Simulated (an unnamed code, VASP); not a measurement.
## AlSe: VASP beside the unnamed code

Wanted: the spread between two codes on one cell, functional and k mesh. The structure shown is the end of the unnamed-code relaxation below.

Method: plane waves, with VASP 6.6.1 beside it; PBE, in the unnamed code.

## (1) The starting structure

The cell holds 4 atoms: 2 Se and 2 Al. Cell: a = 6.539 Å, b = 3.775 Å, c = 33.316 Å, α = 90.0°, β = 90.0°, γ = 30.0°. Vacuum lies along c. The height across the vacuum is the one that the program set for its solve, not the one typed.

## (2) the unnamed code: relaxation, PBE

The unnamed code runs on its default PAW (the set named soft_2) files.

This run makes the geometry at which the two programs are then compared.

input.yaml reads:

```yaml
crystal:
  lattice:
    - [6.45722998, 0.0, 0.0]
    - [3.22861499, 1.86404174, 0.0]
    - [0.0, 0.0, 20.7757]
  atoms:
    - { symbol: Se, position: [0.0, 0.0, 0.38549268] }
    - { symbol: Se, position: [0.0, 0.0, 0.61450732] }
    - { symbol: Al, position: [0.66666667, 0.0, 0.44427311] }
    - { symbol: Al, position: [0.66666667, 0.0, 0.55572689] }
  periodic: [true, true, false]
kpoints:
  mp_grid: { grid: [14, 14, 1] }
scf:
  occupations: { method: fermi_dirac, width: 0.05 }
hamiltonian:
  xc: pbe
  pseudopotentials: { kind: paw }
output:
  forces: true
  stress: true
relax:
  f_tol: 0.02
  max_steps: 50
  cell: {}
```

Launch:

```console
dft run input.yaml --threads 4 --pin off --max-ram 8192MiB --backend cpu --events-out ev --progress --plain --runs-dir out
```

Numbers of over 12 decimals in the logs are rounded to 6 here.

What it wrote:

```text
Warning: crystal.periodic: the lattice vector that does not repeat stood 0.000° off the slab's normal, 20.776 Å along it as the deck builds it. The run solves the slab on a vector along the normal, 33.316 Å long, with every atom where it was (on the deck's vector they left 16.02 Å outside them, and the widest stretch free of ions among them is 2.32 Å). A fractional position that the run reports is one of the run's ce [...]
[...]
SCF iter   2: F=—  HF=-12016.035383 eV  |F-HF|=—  |Δ(HF+E_count)|=   1.14e-3  Δρ=5.65e-4  dr2=2.69e-3  ethr=2.60e-5  ⟨swp⟩=2.5  Hψ=802  notcnv=0
SCF iter   3: F=—  HF=-12016.034981 eV  |F-HF|=—  |Δ(HF+E_count)|=   4.02e-4  Δρ=3.52e-4  dr2=4.45e-4  ethr=7.08e-6  ⟨swp⟩=2.9  Hψ=856  notcnv=0
SCF iter   4: F=—  HF=-12016.034993 eV  |F-HF|=—  |Δ(HF+E_count)|=   1.18e-5  Δρ=1.23e-4  dr2=4.43e-5  ethr=1.17e-6  ⟨swp⟩=2.5  Hψ=793  notcnv=0
SCF iter   5: F=—  HF=-12016.035015 eV  |F-HF|=—  |Δ(HF+E_count)|=   2.19e-5  Δρ=2.42e-5  dr2=2.86e-6  ethr=1.17e-7  ⟨swp⟩=2.0  Hψ=1056  notcnv=0
SCF iter   6: F=-12016.035016 eV  HF=-12016.035016 eV  |F-HF|=5.54e-8  |Δ(HF+E_count)|=   3.82e-7  Δρ=4.64e-6  dr2=1.37e-7  ethr=1.05e-9  ⟨swp⟩=6.8  Hψ=2482  notcnv=0
SCF 3 converged in 6 iterations: F = -12016.035016 eV  dr2 = 1.37e-7
relax step   3: F+E_penalty+E_count = -12016.03501556 eV  Δ(F+E_penalty+E_count) = -2.003e-2 eV  max|allowed force component| = 1.840e-1 eV/Å  Δτ_max = 0.0504 Å  P = -0.086 N/m  Ω = 411.275 Å³  energy of the carried Pulay correction = -3.478e-4 eV  fix = [c, alpha, beta]  reactions: c -0.000 N/m  (6 SCF iters, dr2 threshold 4.00e-7 eV, accepted)
[...]
relax step   4: F+E_penalty+E_count = -12016.03651759 eV  Δ(F+E_penalty+E_count) = -1.502e-3 eV  max|allowed force component| = 9.194e-2 eV/Å  Δτ_max = 0.0180 Å  P = -0.022 N/m  Ω = 411.910 Å³  energy of the carried Pulay correction = -3.690e-4 eV  fix = [c, alpha, beta]  reactions: c -0.000 N/m  (5 SCF iters, dr2 threshold 4.00e-7 eV, accepted)
[...]
relax step   5: F+E_penalty+E_count = -12016.03706959 eV  Δ(F+E_penalty+E_count) = -5.520e-4 eV  max|allowed force component| = 1.701e-3 eV/Å  Δτ_max = 0.0052 Å  P = -0.025 N/m  Ω = 411.252 Å³  energy of the carried Pulay correction = -3.470e-4 eV  fix = [c, alpha, beta]  reactions: c -0.000 N/m  (4 SCF iters, dr2 threshold 4.00e-7 eV, accepted)
[...]
relax step   6: F+E_penalty+E_count = -12016.03745985 eV  Δ(F+E_penalty+E_count) = -3.903e-4 eV  max|allowed force component| = 1.571e-3 eV/Å  Δτ_max = 0.0000 Å  P = -0.020 N/m  Ω = 411.252 Å³  fix = [c, alpha, beta]  reactions: c -0.000 N/m  stress off target by 1.96e-2 N/m on what of the cell is left free  SCF on the basis re-selected at this cell (its energy is not comparable with the rows above)  (8 SCF iters)
basis re-selected at this cell: Δ(F+E_penalty+E_count) = -3.903e-4 eV, ΔP = +0.005 N/m vs the last step (what re-selecting the basis moved, of the pressure what is left beyond the Pulay correction that the steps carried, after the strain that the cell walked since its last selection, with what the two solves' SCF thresholds leave and, on support functions, any second-order correction that the steps lacked; it is no measure of the basis error at this ecutwfc). The dense FFT grid was sized anew with the basis: this SCF ran on 45×27×225 points, the steps before it on 45×25×225, so part of this shift can come from that change (see relax.cell in the input reference). [rest of the remark cut]
SCF converged after 8 iterations
Free energy (F): -12016.037460 eV
Harris-Foulkes:  -12016.037460 eV  (|F-HF|=6.86e-9)
Internal energy: -12016.037460 eV  (E = F + TS)
E sigma→0 (E₀):  -12016.037460 eV
Fermi energy:    -4.783611 eV
--- Per-component energies (eV) ---
  E_band       = -1243.007423
  E_kinetic    = 281.249027
  E_local      = -65357.892435  (includes V_loc(G=0)·N_el)
  E_nonlocal   = -1171.269924
  E_hartree    = 32413.168445
  E_xc         = -286.984257
  E_vxc        = -252.973857  (∫ρ·V_xc dr)
  E_paw        = -4756.774571  (= ΣΔE_a)
  E_vpaw       = 431.544147  (= ΣTr[D̂ρ^β])
  E_aug_tail   = -0.001193  (compensation charges beyond the density's cutoff)
  E_ewald      = 26862.467449
  E_smearing   = -0.000000  (= −TS)
  E_closure    = 0.000000  (closes the sum)
  Σ components = -12016.037460   (vs F -12016.037460, Δ=0.00e0)
--- Forces (eV/Å), atoms counted from 1 ---
  atom   1  Se     0.00000000     0.00000000     0.00137255
  atom   2  Se     0.00000000     0.00000000    -0.00137255
  atom   3  Al     0.00000000    -0.00000000    -0.00157105
  atom   4  Al     0.00000000    -0.00000000     0.00157105
  max |Σ_I F_I| component: 1.47e-17 eV/Å
--- 2D stress c σ (N/m, compression-positive) ---
       -0.019645       0.000000       0.000000
        0.000000      -0.019645       0.000000
        0.000000       0.000000      -0.000000
  P = ½ c Tr σ = -0.0196 N/m
--- Relaxed structure (5 steps of the walk, 5 accepted, 1 SCFs on fresh bases) ---
  F+E_penalty+E_count = -12016.03745985 eV   max|allowed force component| = 1.571e-3 eV/Å   (the final SCF, on the basis selected at the relaxed cell)
  cell:  # Å, volume = 411.2516 Å³
    - [6.539183, -3.171594393712672e-16, 0]
    - [3.269591, 1.887699, 0]
    - [0, 0, 33.315879]
  atoms:
    - { symbol: Se, position: [-3.677872204030756e-17, 0, 0.237997] }
    - { symbol: Se, position: [-3.723614640589965e-17, 0, 0.385601] }
    - { symbol: Al, position: [0.666667, 0, 0.272979] }
    - { symbol: Al, position: [0.666667, 0, 0.350619] }
```

Elapsed: 16 s, on 4 threads of Intel Xeon 6975P-C (Granite Rapids), shared host; peak memory 0.81 GiB.

Reading the cycles: dr2 is the Hartree energy of the density residual (eV), the measure of convergence; HF is the Harris–Foulkes estimate of the energy, which meets the free energy F at convergence.

## (3) VASP: single point, PBE

The same cell, functional, mesh and smearing now go to VASP, with its own data sets.

Lines of VASP's logs that name or quote its potential files are left out.

INCAR reads:

```
SYSTEM = AlSe
PREC = Accurate
ENCUT = 400
EDIFF = 1E-06
NELM = 120
ISMEAR = -1
SIGMA = 0.05
LREAL = .FALSE.
ALGO = Normal
GGA = PE
NBANDS = 15
LORBIT = 11
LWAVE = .FALSE.
LCHARG = .FALSE.
ISIF = 2
LDIPOL = .TRUE.
IDIPOL = 3
DIPOL = 0.5 0.5 0.312
LVHAR = .TRUE.
LASPH = .TRUE.
GGA_COMPAT = .FALSE.
EFERMI = MIDGAP
NELMDL = -8
KPAR = 2
```

POSCAR reads:

```
AlSe
1.0
    6.5391827918      0.0000000000      0.0000000000
    3.2695913959      1.8876994726      0.0000000000
    0.0000000000      0.0000000000     33.3158789125
Se Al
2 2
Direct
    0.0000000000      0.0000000000      0.2379966247
    0.0000000000      0.0000000000      0.3856009113
    0.6666666667      0.0000000000      0.2729788257
    0.6666666667      0.0000000000      0.3506187103
```

KPOINTS reads:

```
Automatic mesh
0
Gamma
14 14 1
0 0 0
```

PAW data sets: Se and Al (PBE family, release 64).

Launch:

```console
mpirun -np 2 vasp_std
```

What it wrote:

```text
[banner, memory and clock lines left out]
running    2 mpi-ranks, on    1 nodes
 distrk:  each k-point on    1 cores,    2 groups
 distr:  one band on    1 cores,    1 groups

 POSCAR found type information on POSCAR SeAl
 POSCAR found :  2 types and       4 ions
 LDA part: xc-table for (Slater+PW92), standard interpolation
 POSCAR, INCAR and KPOINTS ok, starting setup
 FFT: planning ... GRIDC
 FFT: planning ... GRID_SOFT
 FFT: planning ... GRID
 WAVECAR not read
 entering main loop
       N       E                     dE             d eps       ncg     rms          rms(c)
DAV:   1     0.112866193543E+03    0.11287E+03   -0.45684E+03   720   0.652E+02
DAV:   2    -0.144482682746E+01   -0.11431E+03   -0.10635E+03  1120   0.131E+02
DAV:   3    -0.171237042923E+02   -0.15679E+02   -0.15520E+02   937   0.581E+01
DAV:   4    -0.176607003226E+02   -0.53700E+00   -0.53579E+00   993   0.134E+01
DAV:   5    -0.176725661831E+02   -0.11866E-01   -0.11863E-01  1017   0.197E+00
DAV:   6    -0.176730813488E+02   -0.51517E-03   -0.51516E-03  1152   0.413E-01
DAV:   7    -0.176730908156E+02   -0.94668E-05   -0.94668E-05  1071   0.469E-02
DAV:   8    -0.176730908985E+02   -0.82923E-07   -0.82852E-07   887   0.588E-03    0.533E+00
DAV:   9    -0.174349341511E+02    0.23816E+00   -0.32788E-01   937   0.266E+00    0.328E+00
DAV:  10    -0.173740775322E+02    0.60857E-01   -0.27958E-01   951   0.250E+00    0.546E-01
DAV:  11    -0.173720366476E+02    0.20409E-02   -0.15935E-02  1000   0.716E-01    0.214E-01
DAV:  12    -0.173718557895E+02    0.18086E-03   -0.18922E-03  1007   0.256E-01    0.831E-02
DAV:  13    -0.173717848585E+02    0.70931E-04   -0.26638E-04   930   0.924E-02    0.373E-02
DAV:  14    -0.173716819209E+02    0.10294E-03   -0.27802E-04   986   0.798E-02    0.252E-02
DAV:  15    -0.173717459712E+02   -0.64050E-04   -0.33526E-05   888   0.263E-02    0.178E-02
DAV:  16    -0.173719576790E+02   -0.21171E-03   -0.59975E-05   804   0.307E-02    0.939E-03
DAV:  17    -0.173720386361E+02   -0.80957E-04   -0.79107E-06   930   0.114E-02    0.792E-03
DAV:  18    -0.173720882274E+02   -0.49591E-04   -0.26827E-06   918   0.617E-03    0.186E-03
DAV:  19    -0.173721242350E+02   -0.36008E-04   -0.55802E-07   745   0.326E-03    0.851E-04
DAV:  20    -0.173721411395E+02   -0.16904E-04   -0.49467E-07   724   0.212E-03    0.154E-03
DAV:  21    -0.173721492933E+02   -0.81538E-05   -0.25758E-07   738   0.185E-03    0.466E-04
DAV:  22    -0.173721505195E+02   -0.12262E-05   -0.28554E-08   794   0.715E-04    0.276E-04
DAV:  23    -0.173721523439E+02   -0.18244E-05   -0.44256E-08   626   0.674E-04    0.232E-04
DAV:  24    -0.173721530010E+02   -0.65708E-06   -0.12660E-08   731   0.365E-04
   1 F= -.17372153E+02 E0= -.17372153E+02  d E =-.599793E-09
```

Parts of OUTCAR (step 3):

```text
ion  position               nearest neighbor table
   1  0.000  0.000  0.238-   3 2.47   3 2.47   3 2.47
   2  0.000  0.000  0.386-   4 2.47   4 2.47   4 2.47
   3  0.667  0.000  0.273-   1 2.47   1 2.47   1 2.47   4 2.59
   4  0.667  0.000  0.351-   2 2.47   2 2.47   2 2.47   3 2.59

  LATTYP: Found a hexagonal cell.
 ALAT       =     3.7753989451
 C/A-ratio  =     8.8244658105

 Subroutine GETGRP returns: Found 12 space group operations
 (whereof  6 operations were pure point group operations)

The static configuration has the point symmetry C_3v.
 The point group associated with its full space group is D_3h.

 Found     24 irreducible k-points:

   k-points           NKPTS =     24   k-points in BZ     NKDIM =     24   number of bands    NBANDS=     15

   dimension x,y,z NGX =    48 NGY =   28 NGZ =  224
   dimension x,y,z NGXF=    96 NGYF=   56 NGZF=  448

   ENCUT  =  400.0 eV  29.40 Ry    5.42 a.u.  10.66  6.16 54.33*2*pi/ulx,y,z

   NELECT =      18.0000    total number of electrons

 k-points in reciprocal lattice and weights: Automatic mesh
   0.00000000  0.00000000  0.00000000       0.005
   0.07142857  0.00000000  0.00000000       0.031
   0.14285714  0.00000000  0.00000000       0.031
   0.21428571  0.00000000  0.00000000       0.031
   0.28571429 -0.00000000  0.00000000       0.031
   0.35714286  0.00000000  0.00000000       0.031
   0.42857143  0.00000000  0.00000000       0.031
   0.50000000  0.00000000  0.00000000       0.015
   0.00000000  0.07142857  0.00000000       0.031
[...]
0.00000000  0.28571429  0.00000000       0.031
  -0.07142857  0.28571429  0.00000000       0.031

 dipolmoment           0.000000      0.000000      0.000005 electrons x Angstroem

 average (electrostatic) potential at core
       1 -61.1839       2 -61.1839       3 -83.5866       4 -83.5866

 E-fermi :  -2.6734

 k-point     1 :       0.0000    0.0000    0.0000
  band No.  band energies     occupation
    ...
      5      -4.5305      2.00000
      6      -4.5305      2.00000
      7      -4.4623      2.00000
      8      -4.4623      2.00000
      9      -3.8801      2.00000
     10      -0.9732      0.00000
     11      -0.2775      0.00000
     12       1.2644      0.00000
     13       1.2644      0.00000
     14       1.5818      0.00000
    ...

 k-point     2 :       0.0714    0.0000    0.0000
  band No.  band energies     occupation
    ...
      5      -4.9126      2.00000
      6      -4.8237      2.00000
      7      -4.6045      2.00000
      8      -4.5312      2.00000
      9      -3.8083      2.00000
     10      -0.6368      0.00000
     11       0.0338      0.00000
     12       0.9917      0.00000
     13       1.3611      0.00000
     14       1.6334      0.00000
    ...

 k-point     3 :       0.1429    0.0000    0.0000
  band No.  band energies     occupation
    ...
      5      -5.6712      2.00000
      6      -5.5403      2.00000
      7      -4.7969      2.00000
      8      -4.7117      2.00000
      9      -3.7408      2.00000
     10      -0.0667      0.00000
     11       0.0753      0.00000
     12       1.0850      0.00000
     13       1.5688      0.00000
     14       1.6119      0.00000
    ...

  Total       -0.0088246     -0.0088246     -0.0103246      0.0000000      0.0000000     -0.0000000
  in kB       -0.0343794     -0.0343794     -0.0402231      0.0000000      0.0000000     -0.0000000
  external PRESSURE =      -0.0363273 kB  Pullay stress =       0.0000000 kB

  energy-cutoff  :      400.00
  volume of cell :      411.25
      direct lattice vectors                 reciprocal lattice vectors
     6.539182792  0.000000000  0.000000000     0.152924307 -0.264872670  0.000000000
     3.269591396  1.887699473  0.000000000     0.000000000  0.529745341  0.000000000
     0.000000000  0.000000000 33.315878912     0.000000000  0.000000000  0.030015717

 POSITION                                       TOTAL-FORCE (eV/Angst)
 -----------------------------------------------------------------------------------
      0.00000      0.00000      7.92907         0.000000     -0.000000     -0.003286
      0.00000      0.00000     12.84663         0.000000     -0.000000      0.003286
      4.35946      0.00000      9.09453        -0.000000      0.000000      0.003446
      4.35946      0.00000     11.68117        -0.000000      0.000000     -0.003446
 -----------------------------------------------------------------------------------
    total drift:                               -0.000003     -0.000003      0.000061

  FREE ENERGIE OF THE ION-ELECTRON SYSTEM (eV)
  ---------------------------------------------------
  free  energy   TOTEN  =       -17.3721530010 eV

  energy  without entropy=      -17.3721530004  energy(sigma->0) =      -17.37215300

 vacuum level on the upper side and lower side of the slab         2.114         2.114

 total charge
# of ion       s       p       d       tot
------------------------------------------
    1        1.457   2.413   0.027   3.897
    2        1.457   2.413   0.027   3.897
    3        0.414   0.344   0.000   0.758
    4        0.414   0.344   0.000   0.758
--------------------------------------------------
tot          3.741   5.514   0.054   9.310

[... 3 further parts left out ...]
```

## (4) Side by side

Known differences besides the potentials themselves: the unnamed code cuts the interaction across the vacuum, VASP repeats the sheet with a dipole correction (LDIPOL); the data sets hold 38 valence electrons in the unnamed code (on its default PAW (the set named soft_2) files) and 18 in VASP; the unnamed code takes its cutoff from its data sets, VASP runs at 400 eV. Total energies have different zeros and are not compared.

Both answers:

```
              quantity  unnamed  VASP  difference
gap on the k mesh (eV)   2.013  2.011      +0.002
```

The largest component of a force difference here is 5 meV/Å. A gap on the mesh is an upper bound, since the band edges may lie between its points. Where the cell holds vacuum, a pressure given here is an average over it and none of the material.

## (5) Outcome

| Quantity | Value |
| --- | --- |
| difference in gap on the k mesh (single point, PBE) | 0.0023 eV |

What this shows: The difference in gap on the k mesh is 0.0023 eV (single point, PBE), within the 0.08 eV picked in this series as the mark of a large difference. The data sets hold unlike numbers of valence electrons (38 in the unnamed code and 18 in VASP), so part of the differences may come from the potentials. How closely two codes agree says nothing of how well the functional describes the real material.

[Lines on the potential files, build, host, timing and source positions are cut from VASP's logs without a mark.]

[Logs are printed without paths, hosts, clocks, repeated set-up lines and the standing remarks that a program may print on its own settings, such as how far it seeks lower states.]

[Hosts, paths, dates, database ids (printed as entryN), source tags and the programs' standing remarks are cut or masked in the printed files.]

[VASP runs that did not converge can be left out without a line of their own.]
